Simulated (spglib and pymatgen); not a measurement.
**Rb2LuAgCl6: one structure**

A powder of Rb2LuAgCl6 is cubic.

Simulated powder pattern, Co Kα, λ = 1.79026 Å (kinematic, ideal powder, no thermal factors, no anomalous dispersion; the 18 strongest lines at most, above 1 %, up to 2θ = 90°):

```tsv
2θ (°)	I/Imax (%)
16.72	7.1
19.33	28
27.46	100
32.32	3.0
33.80	3.0
39.23	61
44.09	13
48.56	45
51.71	2.2
56.69	41
59.54	2.0
60.47	6.5
64.12	21
71.11	14
74.49	3.0
77.81	24
84.35	6.6
87.59	3.9
```

**Question.** What lattice and cell parameters give these lines?

**Answer.** With 1/d² = (h² + k² + l²)/a², the values of sin²θ stand in the ratios 3 : 4 : 8 : 11 : 12 : 16 : 20 : 24 : 27 : 32 : 35 : 36 : 40 : 48 : 52 : 56 : 64 : 68. Centring F, a = b = c = 10.665 Å, α = β = γ = 90.00°. Lines: 16.72° (111), 19.33° (200), 27.46° (220), 32.32° (311), 33.80° (222), 39.23° (400), 44.09° (420), 48.56° (422), 51.71° (511)+(333), 56.69° (440), 59.54° (531), 60.47° (442)+(600), 64.12° (620), 71.11° (444), 74.49° (640), 77.81° (642), 84.35° (800), 87.59° (644)+(820). The structure behind the pattern has space group Fm-3m (No. 225); the lines alone need not fix it.

The structure is the DFT-relaxed one (GGA, GGA+U or r2SCAN) of Materials Project entry mp-1111632. (spglib and pymatgen; tolerance 0.01 Å.)
